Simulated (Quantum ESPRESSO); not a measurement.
Worked example: self-consistent single point of Li₂O (Fm-3m, 3 atoms in the cell) in Quantum ESPRESSO.

Level of theory: LDA (PW92), PseudoDojo standard norm-conserving (LDA) pseudopotentials (plane waves; Quantum ESPRESSO 7.5).

```xyz
3
Lattice="-2.3513 0.0000 2.3513 0.0000 2.3513 2.3513 -2.3513 2.3513 0.0000" Properties=species:S:1:pos:R:3 pbc="T T T"
Li    -3.5269     3.5269     3.5269
Li    -1.1756     1.1756     1.1756
O      0.0000     0.0000     0.0000
```

Reference input (self-consistent single point, DFT, LDA (PW92), plane waves, PseudoDojo standard norm-conserving (LDA) pseudopotentials): ecutwfc = 85 Ry; occupations = fixed; potentials = {Li: Li.upf, O: O.upf}; K_POINTS = automatic 8 8 8 0 0 0; nbnd = 10; conv_thr = 1e-10 Ry; mixing_beta = 0.3. This run's input differs from it in these lines:

```diff
@@ -18,3 +18,3 @@
 &ELECTRONS
-   conv_thr = 1e-10,
+   conv_thr = 7.3e-07,
    mixing_beta = 0.3,
```

Output, abridged:

```
     Self-consistent Calculation

     iteration #  1     ecut=    85.00 Ry     beta= 0.30

     total energy              =     -61.68689598 Ry
     estimated scf accuracy    <       0.42858773 Ry

     iteration #  2     ecut=    85.00 Ry     beta= 0.30

     total energy              =     -61.74734900 Ry
     estimated scf accuracy    <       0.02061175 Ry

     iteration #  3     ecut=    85.00 Ry     beta= 0.30

     total energy              =     -61.74516687 Ry
     estimated scf accuracy    <       0.00837552 Ry

   [... 2 blocks of this kind left out ...]

     iteration #  6     ecut=    85.00 Ry     beta= 0.30

     total energy              =     -61.74551550 Ry
     estimated scf accuracy    <       0.00002655 Ry

     iteration #  7     ecut=    85.00 Ry     beta= 0.30
     End of self-consistent calculation

     highest occupied, lowest unoccupied level (ev):     2.0831    6.8113

!    total energy              =     -61.74551904 Ry
     estimated scf accuracy    <       0.00000030 Ry

     convergence has been achieved in   7 iterations

     Forces acting on atoms (cartesian axes, Ry/au):

     atom    1 type  1   force =     0.00000000   -0.00000000    0.00000000
   [... zero for the other atoms too ...]

     Total force =     0.000000     Total SCF correction =     0.000000

          total   stress  (Ry/bohr**3)                   (kbar)     P=     -100.65
  -0.00068419   0.00000000   0.00000000         -100.65        0.00        0.00
   0.00000000  -0.00068419  -0.00000000            0.00     -100.65       -0.00
   0.00000000  -0.00000000  -0.00068419            0.00       -0.00     -100.65

   JOB DONE.
```

The run converged in 7 iterations. Against the reference run the free energy is nearly the same (within 1 meV/atom), the pressure goes from -9.95 to -10.06 GPa and the gap on the mesh moves little (4.729 to 4.728 eV).

The starting cell comes from a database of computed structures (which also holds hypothetical and non-ambient phases and stackings), without a prior relaxation at this level. Its lattice was rescaled by a random factor within 2.5 % of one. With a pressure of about -10 GPa the cell is away from its equilibrium volume at this level.
